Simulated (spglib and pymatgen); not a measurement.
Space group Pmm2 (No. 25); a = 3.206 Å, b = 5.028 Å, c = 5.349 Å, α = 90.00°, β = 90.00°, γ = 90.00°

| atom | site | symmetry | x | y | z |
|---|---|---|---|---|---|
| Mg | 1a | mm2 | 0.0000 | 0.0000 | 0.6693 |
| Mg | 1b | mm2 | 0.0000 | 0.5000 | 0.3304 |
| Mg | 1d | mm2 | 0.5000 | 0.5000 | 0.8332 |
| Cd | 1c | mm2 | 0.5000 | 0.0000 | 0.1671 |

Task: Which reflections appear in the electron diffraction pattern down [112]?

Result: one of each Friedel pair, out to 0.97 1/Å (kinematic intensities, thin crystal, no double diffraction; above 0.5 % of the strongest):

```csv
hkl,g (1/Å),d (Å),I (%)
1 -1 0,0.370,2.703,14
1 1 -1,0.414,2.413,100
0 2 -1,0.439,2.275,12
2 0 -1,0.651,1.536,7.0
1 -3 1,0.699,1.431,35
2 -2 0,0.740,1.352,39
1 3 -2,0.770,1.299,5.0
2 2 -2,0.829,1.206,11
0 4 -2,0.879,1.138,9.6
3 -1 -1,0.975,1.026,16
```

The structure is the DFT-relaxed one (GGA, GGA+U or r2SCAN) of Materials Project entry mp-1016237. (spglib and pymatgen; tolerance 0.01 Å.)
